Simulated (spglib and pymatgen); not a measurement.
**LuPd: a form to analyse**

LuPd: cubic, a = 3.4096 Å, b = 3.4096 Å, c = 3.4096 Å, α = 90.00°, β = 90.00°, γ = 90.00°.

Task: Compute d for (1 -2 1) and (2 -1 3) and their interplanar angle.

Result: d(1 -2 1) = 1.392 Å, d(2 -1 3) = 0.911 Å, angle between normals 40.2°; both lie in the zone [-5 -1 3].

Task: Compute d for (-1 1 3) and (-1 0 3) and their interplanar angle.

Result: d(-1 1 3) = 1.028 Å, d(-1 0 3) = 1.078 Å, angle between normals 17.5°; both lie in the zone [301].

Task: Compute d for (1 -1 2) and (3 2 -1) and their interplanar angle.

Result: d(1 -1 2) = 1.392 Å, d(3 2 -1) = 0.911 Å, angle between normals 96.3°; both lie in the zone [-3 7 5].

The structure is the DFT-relaxed one (GGA, GGA+U or r2SCAN) of Materials Project entry mp-2205. By spglib and pymatgen, symprec 0.01 Å.
